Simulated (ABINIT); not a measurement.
**Convergence study of the k-point mesh for CaO (I4mm, 2 atoms in the cell)**

```
CaO
1.0
    0.00000     2.41222     2.41222
    2.41222     0.00000     2.41222
    2.41222     2.41222     0.00000
Ca O
1 1
Direct
  0.01036   0.01036   0.98964
  0.50000   0.50000   0.50000
```

Method: PBE, PAW (JTH v2.0 PBE PAW) (plane waves; ABINIT).

Base settings: pseudos = [Ca.GGA_PBE-JTH.xml, O.GGA_PBE-JTH.xml]; ecut = 24 Ha; pawecutdg = 48 Ha; ixc = 11; occopt = 3; tsmear = 0.02 eV; ngkpt = 5 5 5; nshiftk = 1; shiftk = 0 0 0; potentials = JTH v2.0 PBE PAW.

The second cell is the first with its lattice scaled by 0.98.

Only quantities that move along the ladder and can be compared are tabulated.

These are the values that this program gave, and no reference: the one-centre exchange-correlation terms come from a truncated expansion.

The count of work is k-points × plane waves × bands × iterations; it is no time. Core times come from one kind of shared machine, to one figure; runs under 30 s give none.

The starting cell has typed, rounded lattice constants, without a prior relaxation at this level. Its lattice was rescaled by up to half a per cent. One atom was moved a little off its site on purpose.

```csv
ngkpt,free energy less the last step's (meV/atom),energy of the compressed cell less the first (meV/atom),pressure (GPa),largest difference of a force vector from the last step's (eV/Å),gap on the mesh (eV),count of work / last,core time / last (rough)
2 2 2,153.66,29.05,1.67,0.203,3.400,0.0022,–
3 3 3,14.42,21.99,0.47,0.023,4.114,0.0064,–
4 4 4,1.97,20.86,0.30,0.004,3.653,0.015,–
5 5 5,0.32,20.69,0.27,0.001,3.839,0.019,–
6 6 6,0.05,20.63,0.27,0.000,3.660,0.032,0.05
7 7 7,0.03,20.62,0.27,0.000,3.752,0.046,–
9 9 9,0.01,20.61,0.27,0.000,3.716,0.080,0.06
11 11 11,0.00,20.63,0.27,0.000,3.697,0.13,0.09
14 14 14,0.00,20.63,0.27,0.000,3.660,0.26,0.2
17 17 17,0.00,20.63,0.27,0.000,3.676,0.43,0.3
19 19 19,0.01,20.62,0.27,0.000,3.673,0.59,0.5
23 23 23,0.00,20.63,0.27,0.000,3.669,1.0,1
```

Coarsest ngkpt that holds the forces within 0.005 eV/Å of the last step, with all finer ones: 4 4 4, at 0.015 of the last step's count of work; the step before is off by 0.023 eV/Å.

Coarsest ngkpt that holds the pressure within 0.05 GPa of the last step, with all finer ones: 4 4 4, at 0.015 of the last step's count of work; the step before is off by 0.21 GPa.

The energy difference between the two cells stays within 1 meV/atom of the last step's from 4 4 4 on, the total only from 5 5 5 on: much of the error is common to both cells and cancels.

The gap on the mesh jumps up and down from mesh to mesh; it is no smooth measure of convergence.
